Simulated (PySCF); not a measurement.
Gas-phase reaction: C3H4 (allene) + C3H8 ⇌ 2 C3H6 (cyclic)

Computed with PySCF (xtb for GFN2) and rigid-rotor harmonic-oscillator thermochemistry at 1 bar. The comparison is the NASA 1993 polynomial table, which mixes measured and estimated data. † marks an energy on the PBE0/def2-TZVP geometry and frequencies; other levels use their own. MP2 freezes the core. All species are closed-shell singlets. MP2 isn't extrapolated to the basis-set limit.

Levels: a) MP2/def2-TZVPP†; b) BLYP/def2-TZVP†; c) r2SCAN/def2-TZVP†; d) GFN2-xTB; e) LDA/def2-TZVP†.

**Question.** Order the levels by the distance of their ΔH°(298 K) from the table for this reaction, closest first.

**Answer.** c (-1 kJ), a (-18 kJ), e (-29 kJ), b (+42 kJ), d (-67 kJ)

The table gives 20 kJ. The order holds for this reaction alone, and for the 1993 entries, some of which have been revised since.
